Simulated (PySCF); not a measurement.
## Worked example: oscillator strength and radiative lifetime

C4H5ClSi, SMILES Cl[SiH2]C#CC=C.

Geometry: B3LYP-D3(BJ)/def2-SVP. The structure was generated by enumeration, and PubChem lists no compound with its InChIKey, so it may never have been made.

TDDFT-PBE/def2-SVPD (PySCF) puts the first singlet state with f over 0.02 at 4.90 eV (vertical), with the transition dipole (-1.225, -0.085, 0.577) in atomic units.

### Question
Find the oscillator strength, the wavelength and the radiative lifetime that this transition would have in vacuum if emission retraced absorption.

### Answer

|μ|² = 1.8408 au, so |μ| = 3.45 D. ΔE = 4.90/27.211 = 0.1801 hartree. f = (2/3) ΔE |μ|² = 0.221 (the program prints 0.221).
λ = 1239.84/4.90 = 253 nm; ν = 39521 cm⁻¹.
Einstein's coefficient A = 0.6670 ν² f s⁻¹ (ν in cm⁻¹) = 2.3e8 s⁻¹, so τ = 1/A = 4.3 ns. This state is S3; the lower singlets have f = 0.000, 0.000. The figure is the radiative limit of this one transition; relaxation, internal conversion, crossing to triplets and a medium change what is measured.
